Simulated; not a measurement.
Gas-phase reaction in SMILES: CC(=O)O -> C([CH2])(=O)O + H atom (the C-H bond breaks)

Property: bond dissociation energy (enthalpy at 298 K), in kcal/mol. Conventions: frozen cores in correlated levels; LANL2DZ all-electron up to Ne; 6-31G* and kin with 6d, 5d where marked; 6-311+G** with 5d; UHF or UKS for open shells; non-relativistic; spin-orbit terms left out. CBS marks a two-point X^-3 extrapolation of the correlation energy; Hartree-Fock from the larger set. The bracket is a focal-point correction in the basis named. First-principles rows: single points at B3LYP-D3(BJ) geometries, with unscaled harmonic terms from B3LYP/6-31G* at its own minima. A UHF reference is markedly spin-contaminated in at least one set, which strains HF and MP2.

Coupled cluster is a level with limits of its own, used here on species with T1 under 0.025 (0.045 for open shells) and stable references: RI-MP2/CBS(cc-pVTZ,cc-pVQZ)+[CCSD(T)-MP2]/cc-pVTZ.

Value to compare with, RI-MP2/CBS(cc-pVTZ,cc-pVQZ)+[CCSD(T)-MP2]/cc-pVTZ: 99.4 kcal/mol.

| level | program | bond dissociation energy (enthalpy at 298 K) (kcal/mol) | difference |
|---|---|---|---|
| HF/STO-3G | unnamed code | 91.0 | -8.4 |
| HF/3-21G | unnamed code | 71.6 | -27.8 |
| HF/LANL2DZ | unnamed code | 70.5 | -28.9 |
| HF/6-31G* | unnamed code | 72.8 | -26.6 |
| HF/6-311+G** | unnamed code | 72.5 | -26.9 |

Among the 5 habitual levels, HF/LANL2DZ lies farthest from RI-MP2/CBS(cc-pVTZ,cc-pVQZ)+[CCSD(T)-MP2]/cc-pVTZ (-28.9 kcal/mol) and HF/STO-3G nearest (-8.4); 0 of 5 lie above it, and their mean absolute difference is 23.7 kcal/mol, the median 26.9. One case shows no general order.

The sets are all those run for this method; runs whose electronic state is in doubt are left out.
